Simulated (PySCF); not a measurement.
Gas-phase reaction: HPO3 + PH3 ⇌ 2 PH2 + 3 O

Energies from PySCF, thermal terms from the rigid-rotor harmonic-oscillator model, ideal gas at 1 bar. † marks an energy on the PBE0/def2-TZVP geometry and frequencies; other levels use their own. MP2 and CCSD(T) freeze the core. Open shells (unrestricted): PH2 (multiplicity 2), O (multiplicity 3); the rest are closed-shell singlets. Spin-orbit splitting is ignored; it lowers the true energy and changes the entropy of O. HPO3, PH2: computed as isolated molecules; such fragments, hydroxides, amides, oligomers or adducts are transient or little studied in the gas. MP2 isn't extrapolated to the basis-set limit. CCSD(T) isn't extrapolated to the basis-set limit.

MP2/def2-TZVPP† gives ΔH°(298 K) = 1770 kJ.

Task: What do CCSD(T)/def2-TZVPP†, PBE/def2-SVP, ωB97M-V/def2-TZVP† give?

Result: CCSD(T)/def2-TZVPP†: 1623 kJ; PBE/def2-SVP: 1692 kJ; ωB97M-V/def2-TZVP†: 1700 kJ. For scale, ΔH°(298 K) is 1770 kJ at this level, 1700 kJ at ωB97M-V/def2-TZVP†, and runs from 794 to 2756 kJ over the 20 levels computed.
